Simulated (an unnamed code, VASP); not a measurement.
# Cross-check of NiH2S2 between VASP and the unnamed code, part 2 of 2

Aim: how closely do two programs agree when they are given the same cell, functional and k mesh? Of the first pair: The structure shown is the start of the unnamed-code relaxation below; VASP solves that cell, so the two are compared at the walk's first step.

VASP 6.6.1 and the unnamed code.

So far: Starting point; the unnamed code: relaxation, PBE.

### Step 3. VASP: single point, PBE, start cell, pair 1

Level of this step: PBE, spin-polarised from a ferromagnetic start; plane waves and PAW (Ni, S, H) (VASP).

The same cell, functional, mesh and smearing now go to VASP, with its own data sets.

Lines of VASP's logs that name or quote its potential files are left out.

INCAR reads:

```
SYSTEM = NiH2S2
PREC = Accurate
ENCUT = 520
EDIFF = 1E-06
NELM = 200
ISMEAR = -1
SIGMA = 0.05
LREAL = .FALSE.
ALGO = Normal
GGA = PE
NBANDS = 21
ISPIN = 2
MAGMOM = 1.31 0.06 0.06 0.01 0.01
LASPH = .TRUE.
LMAXMIX = 4
LORBIT = 11
LWAVE = .FALSE.
LCHARG = .FALSE.
ISIF = 2
LDIPOL = .TRUE.
IDIPOL = 3
DIPOL = 0.5 0.5 0.298
LVHAR = .TRUE.
GGA_COMPAT = .FALSE.
NELMDL = -8
KPAR = 2
```

POSCAR reads:

```
NiH2S2
1.0
    3.8510070000      0.0000000000      0.0000000000
    1.9024470000      3.3482750000      0.0000000000
    0.0000000000      0.0000000000     33.5214170000
Ni S H
1 2 2
Direct
    0.3317270235      0.3317269340      0.2980441429
    0.6634540400      0.6634539505      0.2609213983
    0.0000000070      0.9999999175      0.3351668874
    0.6634866852      0.6634865957      0.2255426135
    0.9999673618      0.9999672723      0.3705456723
```

KPOINTS reads:

```
Automatic mesh
0
Gamma
8 8 1
0 0 0
```

The projector-augmented-wave data sets are Ni, S and H (PBE family, release 64).

Launch:

```
$ mpirun -np 2 vasp_std
```

Numbers of over 12 decimals in the logs are rounded to 6 here.

The log of the run:

```text
[banner, memory and clock lines left out]
running    2 mpi-ranks, on    1 nodes
 distrk:  each k-point on    1 cores,    2 groups
 distr:  one band on    1 cores,    1 groups

 POSCAR found type information on POSCAR NiS H
 POSCAR found :  3 types and       5 ions
 LDA part: xc-table for (Slater+PW92), standard interpolation
 POSCAR, INCAR and KPOINTS ok, starting setup
 FFT: planning ... GRIDC
 FFT: planning ... GRID_SOFT
 FFT: planning ... GRID
 WAVECAR not read
 entering main loop
       N       E                     dE             d eps       ncg     rms          rms(c)
DAV:   1     0.162724689047E+03    0.16272E+03   -0.71392E+03  1764   0.769E+02
DAV:   2     0.704482085981E+01   -0.15568E+03   -0.14678E+03  2368   0.186E+02
DAV:   3    -0.209968711978E+02   -0.28042E+02   -0.27428E+02  2395   0.766E+01
DAV:   4    -0.219631311074E+02   -0.96626E+00   -0.96352E+00  2460   0.180E+01
DAV:   5    -0.219836955338E+02   -0.20564E-01   -0.20557E-01  2549   0.269E+00
DAV:   6    -0.219842309824E+02   -0.53545E-03   -0.53540E-03  2459   0.390E-01
DAV:   7    -0.219842606395E+02   -0.29657E-04   -0.29657E-04  2632   0.905E-02
DAV:   8    -0.219842618621E+02   -0.12226E-05   -0.12223E-05  2381   0.148E-02    0.191E+01
DAV:   9    -0.225401587490E+02   -0.55590E+00   -0.31969E+01  2261   0.741E+01    0.274E+01
DAV:  10    -0.197969092985E+02    0.27432E+01   -0.97397E+00  2360   0.571E+01    0.850E+00
DAV:  11    -0.198691095675E+02   -0.72200E-01   -0.22351E+00  2576   0.173E+01    0.501E+00
DAV:  12    -0.196413347313E+02    0.22777E+00   -0.53834E-01  2296   0.120E+01    0.166E+00
DAV:  13    -0.195564189765E+02    0.84916E-01   -0.12409E-01  2626   0.374E+00    0.799E-01
DAV:  14    -0.194965712674E+02    0.59848E-01   -0.19466E-02  2353   0.138E+00    0.619E-01
[...]
DAV:  33    -0.197438952460E+02   -0.46734E-04   -0.36146E-07  1838   0.247E-03    0.125E-03
DAV:  34    -0.197439357804E+02   -0.40534E-04   -0.33513E-07  1772   0.180E-03    0.682E-04
DAV:  35    -0.197439480412E+02   -0.12261E-04   -0.85579E-08  1827   0.155E-03    0.437E-04
DAV:  36    -0.197439542099E+02   -0.61687E-05   -0.37067E-08  1791   0.775E-04    0.183E-04
DAV:  37    -0.197439567622E+02   -0.25523E-05   -0.23431E-08  1772   0.516E-04    0.148E-04
DAV:  38    -0.197439578662E+02   -0.11040E-05   -0.33317E-09  1886   0.390E-04    0.956E-05
DAV:  39    -0.197439590131E+02   -0.11469E-05   -0.18418E-09  1704   0.186E-04    0.629E-05
DAV:  40    -0.197439597201E+02   -0.70698E-06   -0.17962E-09  1771   0.205E-04
   1 F= -.19743960E+02 E0= -.19743471E+02  d E =-.978372E-03  mag=     1.9970
```

Hardware: 2 MPI ranks of Intel Xeon Platinum 8488C (Sapphire Rapids), shared host.

From OUTCAR (step 3):

```text
ion  position               nearest neighbor table
   1  0.332  0.332  0.298-   3 2.53   2 2.53   3 2.56   2 2.56   3 2.56   2 2.56
   2  0.663  0.663  0.261-   4 1.19   1 2.53   1 2.56   1 2.56
   3  0.000  1.000  0.335-   5 1.19   1 2.53   1 2.56   1 2.56
   4  0.663  0.663  0.226-   2 1.19
   5  1.000  1.000  0.371-   3 1.19

  LATTYP: Found a base centered orthorhombic cell.
 ALAT       =     3.8739942629
 B/A-ratio  =     1.7183335808
 C/A-ratio  =     8.6529340843

 Subroutine GETGRP returns: Found  4 space group operations
 (whereof  2 operations were pure point group operations)

The static configuration has the point symmetry C_1h.
 The point group associated with its full space group is C_2h.

 Found     21 irreducible k-points:

   k-points           NKPTS =     21   k-points in BZ     NKDIM =     21   number of bands    NBANDS=     21

   dimension x,y,z NGX =    30 NGY =   30 NGZ =  250
   dimension x,y,z NGXF=    60 NGYF=   60 NGZF=  500

   ENCUT  =  520.0 eV  38.22 Ry    6.18 a.u.   7.16  7.16 62.33*2*pi/ulx,y,z

   NELECT =      24.0000    total number of electrons

 k-points in reciprocal lattice and weights: Automatic mesh
   0.00000000  0.00000000  0.00000000       0.016
   0.12500000  0.00000000  0.00000000       0.062
   0.25000000  0.00000000  0.00000000       0.062
   0.37500000  0.00000000  0.00000000       0.062
   0.50000000  0.00000000  0.00000000       0.031
   0.12500000  0.12500000  0.00000000       0.031
   0.25000000  0.12500000  0.00000000       0.062
   0.37500000  0.12500000  0.00000000       0.062
   0.50000000  0.12500000  0.00000000       0.062
[...]
-0.37500000  0.37500000  0.00000000       0.031
   0.50000000  0.50000000  0.00000000       0.016

 dipolmoment           0.000000      0.000000     -0.000000 electrons x Angstroem

 average (electrostatic) potential at core
       1 -94.4250       2 -94.2297       3 -94.2297       4 -42.8726       5 -42.8727

 E-fermi :  -2.7071

 spin component 1
 k-point     1 :       0.0000    0.0000    0.0000
  band No.  band energies     occupation
    ...
      9      -4.8846      1.00000
     10      -3.9050      1.00000
     11      -3.8907      1.00000
     12      -2.9573      0.99333
     13      -2.9166      0.98508
     14       0.0130      0.00000
     15       0.4466      0.00000
     16       0.9500      0.00000
     17       1.1858      0.00000
     18       1.4212      0.00000
    ...

 k-point     2 :       0.1250    0.0000    0.0000
  band No.  band energies     occupation
    ...
      9      -4.9228      1.00000
     10      -4.2657      1.00000
     11      -3.9881      1.00000
     12      -3.3256      1.00000
     13      -2.9643      0.99419
     14       0.3688      0.00000
     15       0.7142      0.00000
     16       1.4038      0.00000
     17       1.4480      0.00000
     18       1.6306      0.00000
    ...

 k-point     3 :       0.2500    0.0000    0.0000
  band No.  band energies     occupation
    ...
      9      -4.9766      1.00000
     10      -4.5847      1.00000
     11      -4.2665      1.00000
     12      -3.9867      1.00000
     13      -2.9950      0.99685
     14       1.0513      0.00000
     15       1.2104      0.00000
     16       1.7438      0.00000
     17       2.0427      0.00000
     18       2.2184      0.00000
    ...

 k-point     4 :       0.3750    0.0000    0.0000
  band No.  band energies     occupation
    ...
      9      -5.0103      1.00000
     10      -4.7318      1.00000
     11      -4.6279      1.00000
     12      -4.4216      1.00000
     13      -2.9851      0.99616
     14       1.1032      0.00000
     15       1.8103      0.00000
     16       2.1435      0.00000
     17       2.9224      0.00000
     18       3.1046      0.00000
    ...

 k-point     5 :       0.5000    0.0000    0.0000
  band No.  band energies     occupation
    ...
      9      -5.0203      1.00000
     10      -4.8311      1.00000
     11      -4.8194      1.00000
     12      -4.5179      1.00000
     13      -2.9764      0.99544
     14       0.9603      0.00000
     15       2.0777      0.00000
     16       2.6213      0.00000
     17       3.3118      0.00000
     18       3.4758      0.00000
    ...

 k-point     6 :       0.1250    0.1250    0.0000
  band No.  band energies     occupation
    ...
      9      -4.9208      1.00000
     10      -4.2806      1.00000
     11      -3.9742      1.00000
     12      -3.2975      0.99999
     13      -3.0031      0.99732
     14       0.3727      0.00000
     15       0.7184      0.00000
     16       1.4064      0.00000
     17       1.4408      0.00000
     18       1.6319      0.00000
    ...

  Total       -2.8336906     -2.9105630     12.1908227      0.0676482     -0.0057731     -0.0099392
  in kB      -10.5037704    -10.7887167     45.1882789      0.2507545     -0.0213996     -0.0368421
  external PRESSURE =       7.9652639 kB  Pullay stress =       0.0000000 kB

  energy-cutoff  :      520.00
  volume of cell :      432.23
      direct lattice vectors                 reciprocal lattice vectors
     3.851007000  0.000000000  0.000000000     0.259672340 -0.147542500  0.000000000
     1.902447000  3.348275000  0.000000000     0.000000000  0.298661251  0.000000000
     0.000000000  0.000000000 33.521417000     0.000000000  0.000000000  0.029831674

 POSITION                                       TOTAL-FORCE (eV/Angst)
 -----------------------------------------------------------------------------------
      1.90858      1.11071      9.99086        -0.000000      0.000000      0.000000
      3.81715      2.22143      8.74645         0.025726      0.014971      7.274546
      1.90245      3.34827     11.23527        -0.025726     -0.014971     -7.274546
      3.81734      2.22154      7.56051        -0.011121     -0.006472     -6.245039
      5.75327      3.34817     12.42122         0.011121      0.006472      6.245039
 -----------------------------------------------------------------------------------
    total drift:                               -0.000013      0.000260      0.000014

  FREE ENERGIE OF THE ION-ELECTRON SYSTEM (eV)
  ---------------------------------------------------
  free  energy   TOTEN  =       -19.7439597201 eV

  energy  without entropy=      -19.7429813483  energy(sigma->0) =      -19.74347053

 vacuum level on the upper side and lower side of the slab         1.161         1.161

 total charge
# of ion       s       p       d       tot
------------------------------------------
    1        0.314   0.302   8.177   8.793
    2        1.326   2.493   0.000   3.819
    3        1.326   2.493   0.000   3.819
    4        0.688   0.069   0.000   0.757
    5        0.688   0.069   0.000   0.757
--------------------------------------------------
tot          4.341   5.426   8.177  17.944

 magnetization (x)
# of ion       s       p       d       tot
------------------------------------------
    1       -0.003  -0.001   1.376   1.371
    2        0.024   0.179   0.000   0.202
    3        0.024   0.179   0.000   0.202
    4        0.000   0.004   0.000   0.004
    5        0.000   0.004   0.000   0.004
--------------------------------------------------
tot          0.044   0.363   1.376   1.783

[... 6 further parts left out ...]
```

The cell holds one magnetic atom, so no antiferromagnetic order fits into it.

### Step 4. Differences

Known differences besides the potentials themselves: VASP starts from the moments at which the unnamed code ended; the unnamed code cuts the interaction across the vacuum, VASP repeats the sheet with a dipole correction (LDIPOL); the data sets hold 32 valence electrons in the unnamed code (on its default PAW (the set named soft_2) files) and 24 in VASP; the cutoff is 420 eV in the unnamed code and 520 eV in VASP. Total energies have different zeros and are not compared.

Forces (eV/Å; atoms numbered as in POSCAR):

```tsv
atom	unnamed code x, y, z	VASP x, y, z
Ni1	0.000, 0.000, 0.000	0.000, 0.000, 0.000
S2	0.026, 0.015, 7.499	0.026, 0.015, 7.275
S3	-0.026, -0.015, -7.499	-0.026, -0.015, -7.275
H4	-0.011, -0.007, -6.452	-0.011, -0.006, -6.245
H5	0.011, 0.007, 6.452	0.011, 0.006, 6.245
```

The forces differ by 112 meV/Å r.m.s., which is 3.2 % of the r.m.s. force of 3.501 eV/Å (both taken over all components). Moments aren't recorded for both runs of this pair, so they may hold unlike magnetic states. Where the cell holds vacuum, a pressure given here is an average over it and none of the material.

### Step 5. Further runs

Further runs change the set-up of one program: the unnamed code's method, potentials or start, or VASP's data sets, cutoff or form of LDA. The table gives that difference for each run.

```tsv
run	r.m.s. force difference (meV/Å)
as above	112
VASP with the data sets Ni_sv_GW, S and H and a cutoff of 510 eV	110
```

### Step 6. The unnamed code: relaxation, PBE

This run makes the geometry at which the two programs are then compared.

The structure compared here is the end of the unnamed-code relaxation.

This is the run of step 2 again, met here at its other cell.

### Step 7. VASP: single point, PBE, relaxed cell, pair 2

The same cell, functional, mesh and smearing now go to VASP, with its own data sets.

INCAR is that of step 3.

POSCAR reads:

```
NiH2S2
1.0
    3.6851582816      0.0117883687      0.0000000000
    1.8307653693      3.1982540063      0.0000000000
    0.0000000000      0.0000000000     33.5214172973
Ni S H
1 2 2
Direct
    0.3317270420      0.3317270420      0.2980441419
    0.6650673517      0.6650673517      0.2642870661
    0.9983867323      0.9983867323      0.3318012177
    0.6648541562      0.6648541562      0.2237351341
    0.9985999278      0.9985999278      0.3723531496
```

KPOINTS is that of step 3.

Launch:

```
$ mpirun -np 2 vasp_std
```

The log of the run:

```text
[... set-up lines as in an earlier step ...]
 entering main loop
       N       E                     dE             d eps       ncg     rms          rms(c)
DAV:   1     0.162259943760E+03    0.16226E+03   -0.72946E+03  1764   0.781E+02
DAV:   2     0.476558208485E+01   -0.15749E+03   -0.14848E+03  2322   0.188E+02
DAV:   3    -0.217194100878E+02   -0.26485E+02   -0.25847E+02  2527   0.770E+01
DAV:   4    -0.225843628884E+02   -0.86495E+00   -0.86025E+00  2372   0.168E+01
[...]
DAV:  38    -0.209172018633E+02   -0.12576E-05   -0.53340E-09  1975   0.456E-04    0.118E-04
DAV:  39    -0.209172029128E+02   -0.10495E-05   -0.30201E-09  1713   0.253E-04    0.830E-05
DAV:  40    -0.209172034863E+02   -0.57354E-06   -0.34467E-09  1748   0.190E-04
   1 F= -.20917203E+02 E0= -.20913243E+02  d E =-.792183E-02  mag=     1.9585
```

Parts of OUTCAR (step 7):

```text
  Total       -0.0160709     -0.0207996     -0.2010834      0.0041613     -0.0010024     -0.0017237
  in kB       -0.0652913     -0.0845028     -0.8169420      0.0169059     -0.0040726     -0.0070027
  external PRESSURE =      -0.3222454 kB  Pullay stress =       0.0000000 kB

 POSITION                                       TOTAL-FORCE (eV/Angst)
 -----------------------------------------------------------------------------------
      1.82978      1.06486      9.99086         0.000000      0.000000     -0.000000
      3.66846      2.13489      8.85928        -0.000080     -0.000047     -0.085638
      5.50702      3.20486     11.12245         0.000080      0.000047      0.085638
      3.66728      2.13421      7.49992         0.000384      0.000223      0.072034
      5.50820      3.20555     12.48181        -0.000384     -0.000223     -0.072034
 -----------------------------------------------------------------------------------
    total drift:                                0.000002      0.000001     -0.000031

  FREE ENERGIE OF THE ION-ELECTRON SYSTEM (eV)
  ---------------------------------------------------
  free  energy   TOTEN  =       -20.9172034863 eV

  energy  without entropy=      -20.9092816587  energy(sigma->0) =      -20.91324257

 magnetization (x)
# of ion       s       p       d       tot
------------------------------------------
    1       -0.005  -0.002   1.276   1.268
    2        0.031   0.184   0.000   0.215
    3        0.031   0.184   0.000   0.215
    4        0.002   0.002   0.000   0.004
    5        0.002   0.002   0.000   0.004
--------------------------------------------------
tot          0.061   0.370   1.276   1.707

[... 1 part as in an earlier step ...]

[... 2 further parts left out ...]
[key lines of the parts left out:]
E-fermi :  -2.0677
```

### Step 8. Side by side

What differs besides the data sets and the points named for the pairs above, as far as they apply: the data sets hold 32 valence electrons in the unnamed code (on its default PAW (the set named soft_2) files) and 24 in VASP; site moments are counted in spheres of each program's own size. Total energies have different zeros and are not compared.

Compared:

```tsv
quantity	unnamed code	VASP	difference
total moment (μB)	1.97	1.96	+0.01
moment on Ni1 (μB)	1.31	1.27	+0.04
moment on S2 (μB)	0.06	0.21	-0.16
moment on S3 (μB)	0.06	0.21	-0.16
```

Forces (eV/Å; atoms numbered as in POSCAR):

```tsv
atom	unnamed code x, y, z	VASP x, y, z
Ni1	0.000, 0.000, 0.000	0.000, 0.000, 0.000
S2	0.000, 0.000, 0.000	0.000, 0.000, -0.086
S3	0.000, 0.000, 0.000	0.000, 0.000, 0.086
H4	0.000, 0.000, 0.000	0.000, 0.000, 0.072
H5	0.000, 0.000, 0.000	0.000, 0.000, -0.072
```

The forces differ by 41 meV/Å r.m.s., where the r.m.s. force is 0.000 eV/Å in the unnamed code and 0.041 eV/Å in VASP: the atoms lie near their places of rest in the unnamed code, so a percentage would say little (all taken over all components). Where the cell holds vacuum, a pressure given here is an average over it and none of the material.

### Step 9. Summary of results

* r.m.s. force difference (single point, PBE, start cell, pair 1): 3.2 % of the r.m.s. force
* r.m.s. force difference (single point, PBE, relaxed cell, pair 2): 41 meV/Å

The r.m.s. force difference is 41 meV/Å (single point, PBE, relaxed cell, pair 2), beyond the 12 meV/Å picked in this series as the mark of a large difference. The data sets hold unlike numbers of valence electrons (32 in the unnamed code and 24 in VASP), so part of the differences may come from the potentials. For single point, PBE, start cell, pair 1, no further run moves any of the tabulated differences by more than a quarter of its size. What causes the difference of the single point, PBE, relaxed cell, pair 2 pair stays open here. Such differences can come from data sets, numerical settings and the points named under the comparisons, not from the functional's error against experiment.

[Lines on the potential files, build, host, timing and source positions are cut from VASP's logs without a mark.]

[Logs are printed without paths, hosts, clocks, repeated set-up lines and the standing remarks that a program may print on its own settings, such as how far it seeks lower states.]

[Hosts, paths, dates, database ids (printed as entryN), source tags and the programs' standing remarks are cut or masked in the printed files.]

[VASP runs that did not converge can be left out without a line of their own.]
